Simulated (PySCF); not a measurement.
These are PBE0-D3(BJ)/def2-TZVP (PySCF 2.14.0) values and carry that method's errors.

```python
import json, numpy as np
from pyscf import gto, dft
from fastk import lowrank_exchange
atoms = """
F     -0.709667     1.368835    -0.400531
Si    -0.071757    -0.002237     0.007947
F     -0.686586    -1.125381    -0.894358
F     -0.447214    -0.300937     1.499063
Cl     1.915225     0.059721    -0.212121
"""
def scf(charge, spin, dm0=None):
    mol = gto.M(atom=atoms, basis='def2-tzvp', ecp={}, charge=charge, spin=spin, verbose=4, max_memory=5040)
    mf = dft.KS(mol, xc='pbe0').density_fit(auxbasis="def2-universal-jkfit")
    mf.disp = 'd3bj'
    mf.grids.level = 3
    mf.conv_tol = 1e-8
    mf.max_cycle = 60
    mf.kernel(dm0)
    if not mf.converged:
        mf = mf.newton().run(mf.mo_coeff, mf.mo_occ).undo_soscf()
    return mf
mf = scf(0, 0)
lowrank_exchange(mf)  # same exchange matrices as the stock routine, built faster for response steps
e, occ = np.ravel(mf.mo_energy), np.ravel(mf.mo_occ)
ev = 27.211386245988
occupied, empty = np.sort(e[occ > 0]) * ev, np.sort(e[occ == 0]) * ev
print("highest occupied levels (eV):", np.round(occupied[-6:], 3))
print("lowest empty levels (eV):", np.round(empty[:6], 3))
res = dict(converged=bool(mf.converged), energy=mf.e_tot, dispersion=float(mf.get_dispersion()) if mf.do_disp() else 0.0, nlc=bool(mf.do_nlc()), nao=mf.mol.nao, cycles=mf.cycles,
           occupied=occupied[-8:].tolist(), empty=empty[:8].tolist(), dipole=mf.dip_moment().tolist(), s2=float(mf.spin_square()[0]),
           mulliken=mf.mulliken_pop(verbose=3)[1].tolist(), meta_lowdin=mf.mulliken_meta(verbose=3)[1].tolist())
mf.grids = dft.gen_grid.Grids(mf.mol).set(level=1).build()  # coarser grid for the response steps
for singlet, n in ((True, 6), (False, 3)):
    td = mf.TDA(); td.singlet = singlet; td.nstates = n; td.conv_tol = 1e-4; td.kernel(); td.analyze(verbose=3)
    res["singlets" if singlet else "triplets"] = dict(e=(td.e * ev).tolist(), converged=np.ravel(td.converged).tolist(), f=td.oscillator_strength().tolist() if singlet else None)
dm = mf.make_rdm1()
res["vertical"] = []
for charge, spin in [(1, 1)]:
    ion = scf(charge, spin, np.array([dm / 2, dm / 2]) if dm.ndim == 2 else dm.sum(0))
    res["vertical"].append(dict(charge=charge, spin=spin, energy=ion.e_tot, converged=bool(ion.converged), s2=float(ion.spin_square()[0]), homo=float(np.ravel(ion.mo_energy)[np.ravel(ion.mo_occ) > 0].max() * ev)))
json.dump(res, open("result.json", "w"))
```

Output (fastk is a local helper that only speeds up exchange builds; the second block of atomic charges is the meta-Löwdin one):

```
nuclear repulsion = 323.877162938328
number of shells = 59
number of NR pGTOs = 264
number of NR cGTOs = 167
basis = def2-tzvp
ecp = {}

******** <class 'pyscf.df.df_jk.DFRKS'> ********
method = DFRKS
initial guess = minao
damping factor = 0
level_shift factor = 0
DIIS = <class 'pyscf.scf.diis.CDIIS'>
diis_start_cycle = 1
diis_space = 8
diis_damp = 0
SCF conv_tol = 1e-08
SCF conv_tol_grad = None
SCF max_cycles = 60
direct_scf = False
XC library pyscf.dft.libxc version 7.1.2
    S. Lehtola, C. Steigemann, M. J. T. Oliveira, and M. A. L. Marques,  SoftwareX 7, 1–5 (2018)
XC functionals = pbe0
    C. Adamo and V. Barone,  J. Chem. Phys. 110, 6158 (1999)
    M. Ernzerhof and G. E. Scuseria,  J. Chem. Phys. 110, 5029 (1999)
radial grids:
    Treutler-Ahlrichs [JCP 102, 346 (1995); DOI:10.1063/1.469408] (M4) radial grids

becke partition: Becke, JCP 88, 2547 (1988); DOI:10.1063/1.454033
grids dens level: 3
symmetrized grids: False
small_rho_cutoff = 0
Initial guess from minao.
tot grids = 80848
******** <class 'pyscf.df.df.DF'> ********
auxbasis = def2-universal-jkfit
Calc dispersion correction with DFTD3.
Parameters: xc=pbe0, version=d3bj, atm=False
init E= -1049.60120116118
  HOMO = -0.397533525175611  LUMO = -0.0320126346211325  gap/eV = 9.94633
cycle= 1 E= -1048.98331320516  delta_E= 0.618  |g|= 0.85  |ddm|= 2.22
  HOMO = -0.367613003543947  LUMO = 0.0117436889318485  gap/eV = 10.32282
cycle= 2 E= -1048.86484373761  delta_E= 0.118  |g|= 1.27  |ddm|= 0.959
  HOMO = -0.377262647179325  LUMO = 0.0141572319874093  gap/eV = 10.65108
cycle= 3 E= -1049.09232091424  delta_E= -0.227  |g|= 0.0415  |ddm|= 0.554
  HOMO = -0.387286170246148  LUMO = 0.0146866288667359  gap/eV = 10.93824
cycle= 4 E= -1049.09259213115  delta_E= -0.000271  |g|= 0.0206  |ddm|= 0.0474
  HOMO = -0.384060957268433  LUMO = 0.0148652379903405  gap/eV = 10.85533
cycle= 5 E= -1049.09266615146  delta_E= -7.4e-05  |g|= 0.00366  |ddm|= 0.0163
  HOMO = -0.384086386601234  LUMO = 0.015091620621765  gap/eV = 10.86219
cycle= 6 E= -1049.09266882437  delta_E= -2.67e-06  |g|= 0.00113  |ddm|= 0.00293
  HOMO = -0.384076869235723  LUMO = 0.0150114929721137  gap/eV = 10.85975
cycle= 7 E= -1049.09266914766  delta_E= -3.23e-07  |g|= 0.000114  |ddm|= 0.000788
  HOMO = -0.38404957364583  LUMO = 0.0150287333360597  gap/eV = 10.85947
cycle= 8 E= -1049.09266914952  delta_E= -1.85e-09  |g|= 3.15e-05  |ddm|= 0.000114
  HOMO = -0.384061349318826  LUMO = 0.0150244253448281  gap/eV = 10.85968
Extra cycle  E= -1049.09266914949  delta_E= 2.91e-11  |g|= 3.71e-05  |ddm|= 4.55e-05
converged SCF energy = -1049.09266914949
highest occupied levels (eV): [-13.184 -13.184 -12.636 -12.312 -10.451 -10.451]
lowest empty levels (eV): [0.409 1.652 1.652 2.48  3.413 4.72 ]
Calc dispersion correction with DFTD3.
Parameters: xc=pbe0, version=d3bj, atm=False
Dipole moment(X, Y, Z, Debye):  0.64915,  0.02023, -0.07189
 ** Mulliken atomic charges  **
charge of    0F =     -0.25723
charge of    1Si =      0.93746
charge of    2F =     -0.25723
charge of    3F =     -0.25722
charge of    4Cl =     -0.16578
 ** Mulliken atomic charges  **
charge of    0F =     -0.47727
charge of    1Si =      1.67382
charge of    2F =     -0.47727
charge of    3F =     -0.47727
charge of    4Cl =     -0.24202
tot grids = 28632

******** <class 'pyscf.tdscf.rks.TDA'> for <class 'pyscf.df.df_jk.DFRKS'> ********
nstates = 6 singlet
deg_eia_thresh = 1.000e-03
wfnsym = None
conv_tol = 0.0001
eigh lindep = 1e-12
eigh level_shift = 0
eigh max_cycle = 100

Excitation energies (eV)
[ 9.22042388  9.22052202 10.27945434 10.36832211 10.36858633 10.8711074 ]

** Singlet excitation energies and oscillator strengths **
Excited State   1:      9.22042 eV    134.47 nm  f=0.0261
Excited State   2:      9.22052 eV    134.47 nm  f=0.0261
Excited State   3:     10.27945 eV    120.61 nm  f=0.0000
Excited State   4:     10.36832 eV    119.58 nm  f=0.0005
Excited State   5:     10.36859 eV    119.58 nm  f=0.0005
Excited State   6:     10.87111 eV    114.05 nm  f=0.0030

******** <class 'pyscf.tdscf.rks.TDA'> for <class 'pyscf.df.df_jk.DFRKS'> ********
nstates = 3 triplet
deg_eia_thresh = 1.000e-03
wfnsym = None
conv_tol = 0.0001
eigh lindep = 1e-12
eigh level_shift = 0
eigh max_cycle = 100

Excitation energies (eV)
[8.58036306 8.58056021 9.5396019 ]

** Triplet excitation energies and oscillator strengths **
Excited State   1:      8.58036 eV    144.50 nm  f=0.0000
Excited State   2:      8.58056 eV    144.49 nm  f=0.0000
Excited State   3:      9.53960 eV    129.97 nm  f=0.0000

nuclear repulsion = 323.877162938328
number of shells = 59
number of NR pGTOs = 264
number of NR cGTOs = 167
basis = def2-tzvp
ecp = {}

******** <class 'pyscf.df.df_jk.DFUKS'> ********
method = DFUKS
initial guess = minao
damping factor = 0
level_shift factor = 0
DIIS = <class 'pyscf.scf.diis.CDIIS'>
diis_start_cycle = 1
diis_space = 8
diis_damp = 0
SCF conv_tol = 1e-08
SCF conv_tol_grad = None
SCF max_cycles = 60
direct_scf = False
number electrons alpha = 29  beta = 28
XC library pyscf.dft.libxc version 7.1.2
    S. Lehtola, C. Steigemann, M. J. T. Oliveira, and M. A. L. Marques,  SoftwareX 7, 1–5 (2018)
XC functionals = pbe0
    C. Adamo and V. Barone,  J. Chem. Phys. 110, 6158 (1999)
    M. Ernzerhof and G. E. Scuseria,  J. Chem. Phys. 110, 5029 (1999)
radial grids:
    Treutler-Ahlrichs [JCP 102, 346 (1995); DOI:10.1063/1.469408] (M4) radial grids

becke partition: Becke, JCP 88, 2547 (1988); DOI:10.1063/1.454033
grids dens level: 3
symmetrized grids: False
small_rho_cutoff = 0
tot grids = 80848
******** <class 'pyscf.df.df.DF'> ********
auxbasis = def2-universal-jkfit
Calc dispersion correction with DFTD3.
Parameters: xc=pbe0, version=d3bj, atm=False
init E= -1049.09266914949
  alpha nocc = 29  HOMO = -0.38405204476819  LUMO = 0.0150267624730403

WARN: beta  nocc = 28  HOMO -0.384052372224396 >= LUMO -0.384052044768187

WARN: HOMO -0.38405204476819 >= LUMO -0.384052044768187

cycle= 1 E= -1048.55034019826  delta_E= 0.542  |g|= 0.292  |ddm|= 0.538
  alpha nocc = 29  HOMO = -0.658174193387023  LUMO = -0.292940997092195
  beta  nocc = 28  HOMO = -0.664645285737359  LUMO = -0.656778278410262
  HOMO = -0.658174193387  LUMO = -0.65677827841  gap/eV = 0.03798
cycle= 2 E= -1048.28728798458  delta_E= 0.263  |g|= 0.717  |ddm|= 0.946
  alpha nocc = 29  HOMO = -0.712812146804322  LUMO = -0.254817074510949
  beta  nocc = 28  HOMO = -0.694534008746002  LUMO = -0.621213419749175
  HOMO = -0.694534008746  LUMO = -0.621213419749  gap/eV = 1.99515
cycle= 3 E= -1048.58722354325  delta_E= -0.3  |g|= 0.245  |ddm|= 0.824
  alpha nocc = 29  HOMO = -0.689131347156533  LUMO = -0.236013978070099
  beta  nocc = 28  HOMO = -0.667578760394886  LUMO = -0.594468910327151
  HOMO = -0.667578760395  LUMO = -0.594468910327  gap/eV = 1.98942
cycle= 4 E= -1048.60237926112  delta_E= -0.0152  |g|= 0.0901  |ddm|= 0.077
  alpha nocc = 29  HOMO = -0.680573023684042  LUMO = -0.230805502831144
  beta  nocc = 28  HOMO = -0.663214827873528  LUMO = -0.586388126163584
  HOMO = -0.663214827874  LUMO = -0.586388126164  gap/eV = 2.09056
cycle= 5 E= -1048.6061680739  delta_E= -0.00379  |g|= 0.0461  |ddm|= 0.0563
  alpha nocc = 29  HOMO = -0.676813471307076  LUMO = -0.233506868038767
  beta  nocc = 28  HOMO = -0.666868488512266  LUMO = -0.583907839802038
  HOMO = -0.666868488512  LUMO = -0.583907839802  gap/eV = 2.25747
cycle= 6 E= -1048.60698861989  delta_E= -0.000821  |g|= 0.0183  |ddm|= 0.0248
  alpha nocc = 29  HOMO = -0.675179860479232  LUMO = -0.23516266347794
  beta  nocc = 28  HOMO = -0.669779430653863  LUMO = -0.583344699204964
  HOMO = -0.669779430654  LUMO = -0.583344699205  gap/eV = 2.35201
cycle= 7 E= -1048.60717071919  delta_E= -0.000182  |g|= 0.0089  |ddm|= 0.0171
  alpha nocc = 29  HOMO = -0.674475953939052  LUMO = -0.234988481671891
  beta  nocc = 28  HOMO = -0.671065516892252  LUMO = -0.583227693429322
  HOMO = -0.671065516892  LUMO = -0.583227693429  gap/eV = 2.39019
cycle= 8 E= -1048.60720881695  delta_E= -3.81e-05  |g|= 0.00241  |ddm|= 0.00753
  alpha nocc = 29  HOMO = -0.674435297173066  LUMO = -0.23486771179814
  beta  nocc = 28  HOMO = -0.671580825493969  LUMO = -0.583042886976436
  HOMO = -0.671580825494  LUMO = -0.583042886976  gap/eV = 2.40924
cycle= 9 E= -1048.6072153935  delta_E= -6.58e-06  |g|= 0.00151  |ddm|= 0.00437
  alpha nocc = 29  HOMO = -0.674384642157052  LUMO = -0.234736361818004
  beta  nocc = 28  HOMO = -0.671593615154479  LUMO = -0.582905040024947
  HOMO = -0.671593615154  LUMO = -0.582905040025  gap/eV = 2.41334
cycle= 10 E= -1048.60721685665  delta_E= -1.46e-06  |g|= 0.00109  |ddm|= 0.00204
  alpha nocc = 29  HOMO = -0.67451648778405  LUMO = -0.234715407262183
  beta  nocc = 28  HOMO = -0.671687512910817  LUMO = -0.582934383203423
  HOMO = -0.671687512911  LUMO = -0.582934383203  gap/eV = 2.41510
cycle= 11 E= -1048.60721758353  delta_E= -7.27e-07  |g|= 0.000203  |ddm|= 0.00129
  alpha nocc = 29  HOMO = -0.674550788913049  LUMO = -0.234733745524122
  beta  nocc = 28  HOMO = -0.671715169234333  LUMO = -0.582944087639234
  HOMO = -0.671715169234  LUMO = -0.582944087639  gap/eV = 2.41558
cycle= 12 E= -1048.60721770066  delta_E= -1.17e-07  |g|= 0.000117  |ddm|= 0.000684
  alpha nocc = 29  HOMO = -0.674543289488897  LUMO = -0.234713976477288
  beta  nocc = 28  HOMO = -0.671703389706664  LUMO = -0.582919880459691
  HOMO = -0.671703389707  LUMO = -0.58291988046  gap/eV = 2.41592
cycle= 13 E= -1048.60721773594  delta_E= -3.53e-08  |g|= 5.15e-05  |ddm|= 0.000404
  alpha nocc = 29  HOMO = -0.674551106735783  LUMO = -0.234723166385275
  beta  nocc = 28  HOMO = -0.671705258341689  LUMO = -0.582926357512321
  HOMO = -0.671705258342  LUMO = -0.582926357512  gap/eV = 2.41580
cycle= 14 E= -1048.60721774589  delta_E= -9.95e-09  |g|= 2.87e-05  |ddm|= 0.000247
  alpha nocc = 29  HOMO = -0.674548815176847  LUMO = -0.234722003382119
  beta  nocc = 28  HOMO = -0.671702839035493  LUMO = -0.582926452954354
  HOMO = -0.671702839035  LUMO = -0.582926452954  gap/eV = 2.41573
Extra cycle  E= -1048.60721774738  delta_E= -1.48e-09  |g|= 3.78e-05  |ddm|= 7.38e-05
converged SCF energy = -1048.60721774738  <S^2> = 0.75472877  2S+1 = 2.0047232
```

Cost: about 90 core-seconds (a rough figure).
